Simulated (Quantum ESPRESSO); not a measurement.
## Several settings converged on TiB2 (P6mm, 3 atoms in the cell)

```yaml
crystal:
  lattice:
    - [3.01485, 0.00000, 0.00000]
    - [-1.50743, 2.61094, 0.00000]
    - [0.00000, 0.00000, 3.21385]
  atoms:
    - { symbol: Ti, position: [0.00000, 0.00000, 0.01556] }
    - { symbol: B, position: [0.33333, 0.66667, 0.50000] }
    - { symbol: B, position: [0.66667, 0.33333, 0.50000] }
```

Base method: PBE, PseudoDojo stringent norm-conserving (PBE) pseudopotentials (plane waves; Quantum ESPRESSO).

Base settings: ecutwfc = 85 Ry; occupations = smearing; smearing = fermi-dirac; degauss = 0.0073499 Ry; potentials = {Ti: Ti.upf, B: B.upf}; K_POINTS = automatic 9 9 7 0 0 0; conv_thr = 1e-11 Ry.

The count of work is k-points × plane waves × bands × iterations; it is no time. Core times come from one kind of shared machine, to one figure; runs under 30 s give none.

**The k-point mesh at a smearing width of 0.02 eV**

In this ladder: degauss = 0.00147 Ry.

| K_POINTS | free energy less the last step's (meV/atom) | pressure (GPa) | largest difference of a force vector from the last step's (eV/Å) | count of work / last | core time / last (rough) |
|---|---|---|---|---|---|
| automatic 5 5 4 0 0 0 | 7.87 | 4.32 | 0.054 | 0.038 | – |
| automatic 8 8 6 0 0 0 | -1.18 | 4.11 | 0.006 | 0.10 | – |
| automatic 11 11 9 0 0 0 | 0.02 | 4.13 | 0.003 | 0.20 | 0.2 |
| automatic 17 17 14 0 0 0 | -0.26 | 4.12 | 0.002 | 0.62 | 0.7 |
| automatic 20 20 16 0 0 0 | 0.00 | 4.12 | 0.000 | 1.0 | 1 |

Coarsest K_POINTS that holds the pressure within 0.05 GPa of the last step, with all finer ones: automatic 8 8 6 0 0 0, at 0.10 of the last step's count of work; the step before is off by 0.20 GPa.

Coarsest K_POINTS that holds the forces within 0.01 eV/Å of the last step, with all finer ones: automatic 8 8 6 0 0 0, at 0.10 of the last step's count of work; the step before is off by 0.054 eV/Å.

Coarsest K_POINTS that holds the free energy within 5 meV/atom of the last step, with all finer ones: automatic 8 8 6 0 0 0, at 0.10 of the last step's count of work; the step before is off by 7.9 meV/atom.

**The mesh under tetrahedron occupations**

In this ladder: occupations = tetrahedra_opt; smearing = default; degauss = default.

| K_POINTS | free energy less the last step's (meV/atom) | pressure (GPa) | largest difference of a force vector from the last step's (eV/Å) | count of work / last |
|---|---|---|---|---|
| automatic 5 5 4 0 0 0 | 13.06 | 4.46 | 0.030 | 0.029 |
| automatic 8 8 7 0 0 0 | -1.66 | 4.11 | 0.007 | 0.071 |
| automatic 12 12 10 0 0 0 | 0.79 | 4.16 | 0.010 | 0.20 |
| automatic 23 23 19 0 0 0 | 0.00 | 4.14 | 0.000 | 1.0 |

Coarsest K_POINTS that holds the forces within 0.02 eV/Å of the last step, with all finer ones: automatic 8 8 7 0 0 0, at 0.071 of the last step's count of work; the step before is off by 0.030 eV/Å.

Coarsest K_POINTS that holds the pressure within 0.1 GPa of the last step, with all finer ones: automatic 8 8 7 0 0 0, at 0.071 of the last step's count of work; the step before is off by 0.33 GPa.

Coarsest K_POINTS that holds the free energy within 5 meV/atom of the last step, with all finer ones: automatic 8 8 7 0 0 0, at 0.071 of the last step's count of work; the step before is off by 13 meV/atom.

On the base run: the starting cell has typed, rounded lattice constants, without a prior relaxation at this level. Its lattice was rescaled by up to half a per cent. One atom was moved a little off its site on purpose. Spin polarisation is off. In the base run, with a pressure of about 4 GPa the cell is away from its equilibrium volume at this level.
